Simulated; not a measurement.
**Sensitivity of a calculation on Sr2LaSbO6 (Fm-3m, 10 atoms in the cell) to its settings**

```yaml
crystal:
  lattice:
    - [0.00000, 4.32076, 4.32076]
    - [4.32076, 0.00000, 4.32076]
    - [4.32076, 4.32076, 0.00000]
  atoms:
    - { symbol: Sr, position: [0.25000, 0.25000, 0.25000] }
    - { symbol: Sr, position: [0.75000, 0.75000, 0.75000] }
    - { symbol: La, position: [0.50000, 0.50000, 0.50000] }
    - { symbol: Sb, position: [0.00000, 0.00000, 0.00000] }
    - { symbol: O, position: [0.76873, 0.23127, 0.23127] }
    - { symbol: O, position: [0.23127, 0.76873, 0.76873] }
    - { symbol: O, position: [0.23127, 0.76873, 0.23127] }
    - { symbol: O, position: [0.76873, 0.23127, 0.76873] }
    - { symbol: O, position: [0.23127, 0.23127, 0.76873] }
    - { symbol: O, position: [0.76873, 0.76873, 0.23127] }
```

Base run A: HSE06, default PAW files made with PBE, self-consistent single point.

Its settings: basis.ecutwfc = 420 eV; kpoints.mp_grid.grid = 3 3 3; hamiltonian.xc = hse06; hamiltonian.pseudopotentials = {kind: paw} (the program's default PAW files); scf.occupations.method = fixed.

The starting cell comes from a database of computed structures (which also holds hypothetical and non-ambient phases and stackings), without a prior relaxation at this level. Spin-orbit coupling is off. In the base run, with a pressure of about -4 GPa the cell is away from its equilibrium volume at this level. The program's pressure includes its estimate of the finite-basis (Pulay) stress.

ΔF is the free energy per atom less that of run A. A dash stands where there is no value to compare (another energy zero or no entropy term, no result, no spin, no clean gap, or a mesh too coarse for one). Total energies depend on the potentials, the functional and any Hubbard or dispersion term, so they are compared only between runs that share all of them.

Runs:
- B: hamiltonian.xc: hse06 → pbesol [PBEsol]
- C: hamiltonian.xc: hse06 → pbe0 [PBE0]
- D: scf.convergence.dr2_threshold: default (1e-07 eV) → 1e-10 eV
- E: scf.mixing.preconditioner: default (the program chose none) → kerker_dos
- F: scf.exx.singularity: default → none

```tsv
run	ΔF (meV/atom)	pressure (GPa)	largest force (eV/Å)	gap on the mesh (eV)	rough core time (s)
A	0.00	-4.36	0.504	4.886	100
B	–	-4.26	0.037	3.243	6
C	–	-4.38	0.519	5.611	100
D	0.00	-4.36	0.504	4.886	100
E	0.00	-4.36	0.504	4.886	100
F	–	-4.36	0.504	4.886	100
```

Run C against A: The pressure moves little (-4.36 to -4.38 GPa), the largest force goes from 0.504 to 0.519 eV/Å and the gap on the mesh goes from 4.886 to 5.611 eV.

Run B against A: The pressure hardly changes (-4.36 to -4.26 GPa), the largest force goes from 0.504 to 0.037 eV/Å and the gap on the mesh goes from 4.886 to 3.243 eV.

Keys are those of the program.
